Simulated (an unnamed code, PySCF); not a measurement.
Ways to break one bond of FC(F)(F)CCl:

A. FC(F)(F)CCl -> [CH2]C(F)(F)F + Cl atom
B. FC(F)(F)CCl -> FC(F)(F)[CH]Cl + H atom
C. FC(F)(F)CCl -> [CH2]Cl + F[C](F)F

Quantity: bond dissociation energy (enthalpy at 298 K, with B3LYP-D3(BJ) rigid-rotor harmonic-oscillator terms), kcal/mol. Each molecule is optimised on its own at B3LYP-D3(BJ)/def2-TZVP (unnamed code), one conformer each, not searched for the lowest. Frequencies are from the unnamed code or PySCF. Correlated levels leave the core frozen unless marked. UHF or UKS for open shells. Spin-orbit coupling is left out. Non-relativistic. Basis-set limits of correlation are two-point, X^-3; Hartree-Fock from the larger set. [CCSD(T)-MP2]/basis is that difference in the basis named.

Problem. Rank them by bond dissociation energy at RI-MP2/CBS(cc-pV(T+d)Z,cc-pV(Q+d)Z)+[CCSD(T)-MP2]/cc-pV(T+d)Z (unnamed code), lowest first.

Solution. A (83.9 kcal/mol), C (96.5 kcal/mol), B (100.5 kcal/mol)
